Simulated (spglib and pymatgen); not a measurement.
The cell below is in an arbitrary setting: basis, origin, orientation and order of atoms are not standard.

```
Gd3TlC
1.0
   -1.40103     2.01009    -6.58529
    1.16745    -1.87418    -8.31737
    0.34443    -6.83571     1.58866
C Gd Tl
1 3 1
Direct
  0.65783   0.87242   0.28517
  0.15783   0.37242   0.28517
  0.65783   0.37242   0.78517
  0.15783   0.37242   0.78517
  0.65783   0.37242   0.28517
```

**Question.** What is the symmetry of this crystal? Give space group, standard cell and sites.

**Answer.** Cubic, point group m-3m, Pearson symbol cP5, anti-perovskite structure; the primitive cell holds 5 atoms. Sites, in one of the equivalent choices of origin:

Space group Pm-3m (No. 221); a = b = c = 4.968 Å, α = β = γ = 90.00°

```csv
atom,site,symmetry,x,y,z
Gd,3d,4/mm.m,0.0000,0.0000,0.5000
Tl,1b,m-3m,0.5000,0.5000,0.5000
C,1a,m-3m,0.0000,0.0000,0.0000
```

Coordinates from mp-1207135 of the Materials Project (computed, not measured). (spglib and pymatgen; tolerance 0.01 Å.)
